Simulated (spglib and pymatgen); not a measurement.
## Dy3Fe2Si3 structure problem

```cif
data_Dy12Fe8Si12
_chemical_formula_sum 'Dy12 Fe8 Si12'
_space_group_name_H-M_alt 'Cmcm'
_space_group_IT_number 63
_space_group_name_Hall '-C 2c 2'
_cell_length_a 4.07784
_cell_length_b 10.54847
_cell_length_c 13.59725
_cell_angle_alpha 90.000
_cell_angle_beta 90.000
_cell_angle_gamma 90.000
loop_
_space_group_symop_operation_xyz
  'x, y, z'
  '-x, -y, -z'
  '-x, -y, z+1/2'
  'x, y, -z+1/2'
  'x, -y, -z'
  '-x, y, z'
  '-x, y, -z+1/2'
  'x, -y, z+1/2'
  'x+1/2, y+1/2, z'
  '-x+1/2, -y+1/2, -z'
  '-x+1/2, -y+1/2, z+1/2'
  'x+1/2, y+1/2, -z+1/2'
  'x+1/2, -y+1/2, -z'
  '-x+1/2, y+1/2, z'
  '-x+1/2, y+1/2, -z+1/2'
  'x+1/2, -y+1/2, z+1/2'
loop_
_atom_site_label
_atom_site_type_symbol
_atom_site_symmetry_multiplicity
_atom_site_Wyckoff_symbol
_atom_site_fract_x
_atom_site_fract_y
_atom_site_fract_z
_atom_site_occupancy
Dy1 Dy 8 f 0.00000 0.41969 0.11198 1
Dy2 Dy 4 c 0.00000 0.13541 0.25000 1
Fe1 Fe 8 f 0.00000 0.71548 0.08044 1
Si1 Si 8 f 0.00000 0.12616 0.03977 1
Si2 Si 4 c 0.00000 0.17619 0.75000 1
```

Q: Which lines does a powder of this crystal give with Ag Kα radiation (λ = 0.560885 Å)?

A: Simulated powder pattern, Ag Kα, λ = 0.560885 Å (kinematic, ideal powder, no thermal factors, no anomalous dispersion; the 30 strongest lines at most, above 1 %, up to 2θ = 30°):

| 2θ (°) | I/Imax (%) | hkl |
|---|---|---|
| 8.46 | 16 | (110) |
| 8.78 | 30 | (111) |
| 9.36 | 46 | (023) |
| 9.69 | 22 | (112) |
| 12.21 | 13 | (040) |
| 12.32 | 79 | (131) |
| 12.44 | 18 | (041) |
| 12.71 | 100 | (114) |
| 12.99 | 14 | (132) |
| 13.33 | 26 | (025) |
| 14.03 | 40 | (133) |
| 14.13 | 23 | (043) |
| 14.22 | 22 | (006) |
| 15.38 | 13 | (134) |
| 15.81 | 38 | (200) |
| 18.40 | 18 | (223) |
| 19.68 | 13 | (154) |
| 20.17 | 9.8 | (241) |
| 20.59 | 28 | (137)+(242) |
| 20.69 | 12 | (064) |
| 20.73 | 15 | (225) |
| 20.94 | 10 | (155) |
| 21.27 | 14 | (243) |
| 21.32 | 14 | (206) |
| 22.89 | 20 | (170) |
| 25.30 | 11 | (1 1 10) |
| 25.67 | 9.8 | (331) |
| 25.86 | 13 | (314) |
| 26.15 | 12 | (264) |
| 27.05 | 11 | (176) |

Structure: Materials Project mp-9442, relaxed with DFT. Analysis: spglib and pymatgen, 0.01 Å.
